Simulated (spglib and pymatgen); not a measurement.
```cif
data_Ga4Mg2Sc4
_chemical_formula_sum 'Mg2 Sc4 Ga4'
_space_group_name_H-M_alt 'P4/mbm'
_space_group_IT_number 127
_space_group_name_Hall '-P 4 2ab'
_cell_length_a 7.23659
_cell_length_b 7.23659
_cell_length_c 3.79669
_cell_angle_alpha 90.000
_cell_angle_beta 90.000
_cell_angle_gamma 90.000
loop_
_atom_site_label
_atom_site_type_symbol
_atom_site_symmetry_multiplicity
_atom_site_Wyckoff_symbol
_atom_site_fract_x
_atom_site_fract_y
_atom_site_fract_z
_atom_site_occupancy
Mg1 Mg 2 a 0.00000 0.00000 0.00000 1
Sc1 Sc 4 h 0.32424 0.17576 0.50000 1
Ga1 Ga 4 g 0.12247 0.37753 0.00000 1
```

Question: Decompose the zone-centre vibrations into irreducible representations and say which are IR or Raman active.

Answer: Point group 4/mmm, 10 atoms in the primitive cell, 30 modes. Γ = 2A1g + 2A2g + 2B1g + 2B2g + 2Eg + A1u + 3A2u + 2B1u + 6Eu. Acoustic: A2u + Eu. IR active: 2A2u + 5Eu. Raman active: 2A1g + 2B1g + 2B2g + 2Eg. Silent: 2A2g + A1u + 2B1u. (Labels as in phonopy's character tables, standard setting.)

Coordinates from mp-13570 of the Materials Project (computed, not measured). Worked out with spglib and pymatgen to 0.01 Å.
